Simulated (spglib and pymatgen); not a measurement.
# Na$_{2}$Ca$_{2}$Ta$_{3}$O$_{10}$ in I4/mmm

Space group I4/mmm (No. 139); a = b = 3.9886 Å, c = 28.7204 Å, α = β = γ = 90.00°

```tsv
atom	site	symmetry	x	y	z
Na	4e	4mm	0.0000	0.0000	0.2882
Ca	4e	4mm	0.0000	0.0000	0.4241
Ta	4e	4mm	0.0000	0.0000	0.1437
Ta	2a	4/mmm	0.0000	0.0000	0.0000
O	4e	4mm	0.0000	0.0000	0.0685
O	4e	4mm	0.0000	0.0000	0.2084
O	8g	2mm.	0.0000	0.5000	0.1331
O	4c	mmm.	0.0000	0.5000	0.0000
```

**Question.** How many optical modes are there at Γ, of which symmetry, and which show in IR and Raman spectra?

**Answer.** Point group 4/mmm, 17 atoms in the primitive cell, 51 modes. Γ = 6A1g + B1g + 7Eg + 8A2u + 2B2u + 10Eu. Acoustic: A2u + Eu. IR active: 7A2u + 9Eu. Raman active: 6A1g + B1g + 7Eg. Silent: 2B2u. (Labels as in phonopy's character tables, standard setting.)

**Question.** Can this crystal be polar, piezoelectric or chiral, and how many independent tensor components has it?

**Answer.** 
* **Point group**: 4/mmm
* **Centre of inversion**: yes
* **Chiral (Sohncke) group**: no
* **Spontaneous polarisation**: forbidden
* **Dielectric tensor**: 2 independent; non-zero ε11, ε22, ε33
* **Piezoelectric tensor**: all zero
* **Elastic tensor**: 6 independent; non-zero C11, C12, C13, C22, C23, C33, C44, C55, C66

(Cartesian frame: a along x, b in the xy plane; Voigt indices.)

The structure is the DFT-relaxed one (GGA, GGA+U or r2SCAN) of Materials Project entry mp-20135. Worked out with spglib and pymatgen to 0.01 Å.
